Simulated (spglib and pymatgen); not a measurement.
## Ca19Ag8N7: a form to analyse

Space group Fm-3m (No. 225); a = b = c = 14.5878 Å, α = β = γ = 90.00°

| atom | site | symmetry | x | y | z |
|---|---|---|---|---|---|
| Ca | 48i | m.m2 | 0.1646 | 0.1646 | 0.5000 |
| Ca | 4b | m-3m | 0.5000 | 0.5000 | 0.5000 |
| Ca | 24e | 4m.m | 0.0000 | 0.0000 | 0.1651 |
| Ag | 32f | .3m | 0.1762 | 0.1762 | 0.1762 |
| N | 4a | m-3m | 0.0000 | 0.0000 | 0.0000 |
| N | 24e | 4m.m | 0.0000 | 0.0000 | 0.3259 |

Task: List the spots of the zero-order Laue zone for the beam along [1 -1 0].

Result: one of each Friedel pair, out to 0.41 1/Å (kinematic intensities, thin crystal, no double diffraction; above 0.5 % of the strongest):

| hkl | g (1/Å) | d (Å) | I (%) |
|---|---|---|---|
| 220 | 0.194 | 5.158 | 0.9 |
| 222 | 0.237 | 4.211 | 1.1 |
| 2 2 -2 | 0.237 | 4.211 | 1.1 |
| 004 | 0.274 | 3.647 | 1.0 |
| 331 | 0.299 | 3.347 | 0.9 |
| 3 3 -1 | 0.299 | 3.347 | 0.9 |
| 333 | 0.356 | 2.807 | 89 |
| 3 3 -3 | 0.356 | 2.807 | 89 |
| 006 | 0.411 | 2.431 | 100 |

Structure: Materials Project mp-5669, relaxed with DFT. Analysis: spglib and pymatgen, 0.01 Å.
